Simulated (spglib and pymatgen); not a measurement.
A powder of Fe2GeO4 is cubic.

Simulated powder pattern, Ag Kα, λ = 0.560885 Å (kinematic, ideal powder, no thermal factors, no anomalous dispersion; the 18 strongest lines at most, above 1 %, up to 2θ = 30°):

```json
[
 {"2θ (°)": "10.86", "I/Imax (%)": "34"},
 {"2θ (°)": "12.74", "I/Imax (%)": "100"},
 {"2θ (°)": "13.31", "I/Imax (%)": "6.4"},
 {"2θ (°)": "15.38", "I/Imax (%)": "13"},
 {"2θ (°)": "18.87", "I/Imax (%)": "15"},
 {"2θ (°)": "20.02", "I/Imax (%)": "36"},
 {"2θ (°)": "21.82", "I/Imax (%)": "50"},
 {"2θ (°)": "24.43", "I/Imax (%)": "6.9"},
 {"2θ (°)": "25.35", "I/Imax (%)": "13"},
 {"2θ (°)": "25.64", "I/Imax (%)": "4.0"},
 {"2θ (°)": "26.81", "I/Imax (%)": "1.9"},
 {"2θ (°)": "29.00", "I/Imax (%)": "7.8"},
 {"2θ (°)": "29.78", "I/Imax (%)": "22"}
]
```

Q: Assign Miller indices and find the cell.

A: With 1/d² = (h² + k² + l²)/a², the values of sin²θ stand in the ratios 8 : 11 : 12 : 16 : 24 : 27 : 32 : 40 : 43 : 44 : 48 : 56 : 59. Centring F, a = b = c = 8.382 Å, α = β = γ = 90.00°. Lines: 10.86° (220), 12.74° (311), 13.31° (222), 15.38° (400), 18.87° (422), 20.02° (511)+(333), 21.82° (440), 24.43° (620), 25.35° (533), 25.64° (622), 26.81° (444), 29.00° (642), 29.78° (731)+(553). The structure behind the pattern has space group Fd-3m, origin choice 1 (No. 227); the lines alone need not fix it.

Coordinates from mp-22421 of the Materials Project (computed, not measured). (spglib and pymatgen; tolerance 0.01 Å.)
